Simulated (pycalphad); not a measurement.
Source of the numbers: pycalphad with the COST 507 light-alloy database (1999); pressure 1 atm. No gas phase is included, though pure Mg would boil below 1650 K. The data set is of 1999 and partly superseded. The system is extrapolated from its subsystems; higher-order compounds may be missing. Diffusion is slow at the low end, where real alloys seldom reach equilibrium.

Mg-4.91Mn-2.81Cr-0.18Al (at.%): equilibrium cooling sequence

| T (K) | phases above | phases below |
|---|---|---|
| 1153.1 | bcc + liquid | bcc + CR3MN5 + liquid |
| 922.9 | bcc + CR3MN5 + liquid | bcc + CR3MN5 + hcp |
| 804.1 | bcc + CR3MN5 + hcp | bcc + CR3MN5 + β-Mn + hcp |

Changes were sought between steps of 25 K, so a narrower field can be missed. At the top of the range, 1650 K, the alloy is not yet fully liquid: it holds liquid + bcc.

Database names, with the compositions (at.%) that they take in these runs: CR3MN5: Mn 62 Cr 38.
